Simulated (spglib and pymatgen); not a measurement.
```cif
data_O20Ti4Tm8
_chemical_formula_sum 'Tm8 Ti4 O20'
_space_group_name_H-M_alt 'Pnma'
_space_group_IT_number 62
_space_group_name_Hall '-P 2ac 2n'
_cell_length_a 10.18658
_cell_length_b 3.62265
_cell_length_c 11.12635
_cell_angle_alpha 90.000
_cell_angle_beta 90.000
_cell_angle_gamma 90.000
loop_
_space_group_symop_operation_xyz
  'x, y, z'
  '-x, -y, -z'
  '-x+1/2, -y, z+1/2'
  'x+1/2, y, -z+1/2'
  'x+1/2, -y+1/2, -z+1/2'
  '-x+1/2, y+1/2, z+1/2'
  '-x, y+1/2, -z'
  'x, -y+1/2, z'
loop_
_atom_site_label
_atom_site_type_symbol
_atom_site_symmetry_multiplicity
_atom_site_Wyckoff_symbol
_atom_site_fract_x
_atom_site_fract_y
_atom_site_fract_z
_atom_site_occupancy
Tm1 Tm 4 c 0.11970 0.25000 0.72480 1
Tm2 Tm 4 c 0.13530 0.25000 0.05660 1
Ti1 Ti 4 c 0.17010 0.25000 0.38310 1
O1 O 4 c 0.00510 0.75000 0.10560 1
O2 O 4 c 0.49970 0.25000 0.15310 1
O3 O 4 c 0.22560 0.25000 0.54620 1
O4 O 4 c 0.23680 0.75000 0.38570 1
O5 O 4 c 0.25190 0.25000 0.22950 1
```

Q: Compute the powder pattern for neutron radiation (λ = 1.5401 Å).

A: Simulated powder pattern, neutron, λ = 1.5401 Å (kinematic, ideal powder, no thermal factors, coherent scattering alone; the 30 strongest lines at most, above 1 %, up to 2θ = 90°):

```tsv
2θ (°)	I/Imax (%)	hkl
11.77	22	(101)
18.15	20	(102)
19.14	15	(201)
27.30	13	(111)
29.77	16	(203)
30.24	20	(210)
35.20	13	(400)
36.77	18	(204)
38.95	26	(213)
39.79	94	(312)
41.49	12	(105)
43.90	28	(313)
44.71	20	(214)
48.41	17	(404)
48.80	11	(115)
49.93	26	(106)
50.17	100	(413)
50.32	49	(020)
56.40	20	(116)
57.47	12	(513)
63.93	14	(224)
67.19	11	(125)
72.40	18	(424)
73.61	29	(126)
74.42	26	(800)
84.54	15	(706)
86.05	14	(721)
87.39	30	(332)
88.24	38	(319)
88.35	12	(617)
```

The structure is the DFT-relaxed one (GGA, GGA+U or r2SCAN) of Materials Project entry mp-752579. Analysis: spglib and pymatgen, 0.01 Å.
